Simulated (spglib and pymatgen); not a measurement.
Space group P-62m (No. 189); a = b = 6.5435 Å, c = 3.6278 Å, α = β = 90.00°, γ = 120.00°

```csv
atom,site,symmetry,x,y,z
Sc,3g,m2m,0.4105,0.4105,0.5000
P,2c,-6..,0.3333,0.6667,0.0000
P,1b,-62m,0.0000,0.0000,0.5000
Ru,3f,m2m,0.0000,0.2434,0.0000
```

### Question
Which reflections appear in the electron diffraction pattern down [011]?

### Answer
one of each Friedel pair, out to 0.72 1/Å (kinematic intensities, thin crystal, no double diffraction; above 0.5 % of the strongest):

| hkl | g (1/Å) | d (Å) | I (%) |
|---|---|---|---|
| 100 | 0.176 | 5.667 | 5.6 |
| 1 -1 1 | 0.327 | 3.055 | 2.9 |
| 0 1 -1 | 0.327 | 3.055 | 2.9 |
| 200 | 0.353 | 2.833 | 0.9 |
| 2 -1 1 | 0.412 | 2.430 | 100 |
| 1 1 -1 | 0.412 | 2.430 | 100 |
| 300 | 0.529 | 1.889 | 55 |
| 3 -1 1 | 0.542 | 1.844 | 30 |
| 2 1 -1 | 0.542 | 1.844 | 30 |
| 1 -2 2 | 0.630 | 1.586 | 2.9 |
| 4 -1 1 | 0.693 | 1.442 | 11 |
| 3 1 -1 | 0.693 | 1.442 | 11 |
| 400 | 0.706 | 1.417 | 28 |
| 3 -2 2 | 0.722 | 1.384 | 33 |
| 1 2 -2 | 0.722 | 1.384 | 33 |

The structure is the DFT-relaxed one (GGA, GGA+U or r2SCAN) of Materials Project entry mp-16305. By spglib and pymatgen, symprec 0.01 Å.
